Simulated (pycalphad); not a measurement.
Computed with pycalphad from the COST 507 light-alloy database (1999), at 1 atm. The data set is of 1999 and partly superseded. Diffusion is slow at the low end, where real alloys seldom reach equilibrium.

Problem. How does the equilibrium phase assembly of V-8.862Zr (wt.%) change on cooling from 2400 K to 500 K?

Solution. 
| T (K) | phases above | phases below |
|---|---|---|
| 2117.9 | LIQUID | BCC_A2 + LIQUID |
| 1552.8 | BCC_A2 + LIQUID | BCC_A2 + V2ZR |
Changes were sought between steps of 50 K, so a narrower field can be missed.

Database names, with the compositions (at.%) that they take in these runs: V2ZR: V 67 Zr 33. BCC_A2 is bcc.
